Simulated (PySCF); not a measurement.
Gas-phase reaction: CS2 + 4 CH3 → 2 (CH3)2S + C

Method: PySCF energies (xtb for GFN2) plus ideal-gas RRHO corrections (1 bar). † marks an energy on the PBE0/def2-TZVP geometry and frequencies; other levels use their own. MP2 and CCSD(T) freeze the core. 6-31G* has spherical d functions here. Open shells (unrestricted): CH3 (multiplicity 2), C (multiplicity 3, electronic degeneracy 9); the rest are closed-shell singlets. GFN2 has no spin-polarisation term. Spin-orbit splitting is ignored; it lowers the true energy and changes the entropy of C. B3LYP is the form with VWN-RPA correlation. MP2 isn't extrapolated to the basis-set limit; its ΔH°(298 K) is -10.2 kJ in def2-SVP and -40.3 kJ in def2-TZVPP. CCSD(T) isn't extrapolated to the basis-set limit; its ΔH°(298 K) is -26.0 kJ in def2-SVP and -56.0 kJ in def2-TZVPP. The harmonic model lacks anharmonicity and excited electronic states, which grow with temperature; levels with a mode under 35 cm⁻¹ are left out. Internal rotation in (CH3)2S is treated as a harmonic vibration of one conformer, which makes the entropy rough.

```csv
level,"ΔE electronic, kJ","ΔH°(298 K), kJ","ΔS°(298 K), J/K","ΔG°(2000 K), kJ"
B3LYP/6-31G*,-83,-30,-294,562
CCSD(T)/def2-TZVPP†,-106,-56,-292,526
GFN2-xTB,-193,-146,-289,432
HF/def2-TZVP†,-44,6,-292,589
MP2/def2-TZVPP†,-90,-40,-292,542
PBE/def2-SVP,-54,-7,-294,578
PBE/def2-TZVP†,-49,2,-292,584
PBE0/def2-QZVP†,-84,-34,-292,549
LDA/def2-TZVP†,-161,-111,-292,472
ωB97M-V/def2-TZVP†,-130,-80,-292,503
```
ΔH° is lowest at GFN2-xTB and highest at HF/def2-TZVP†. No reference value is set beside these.
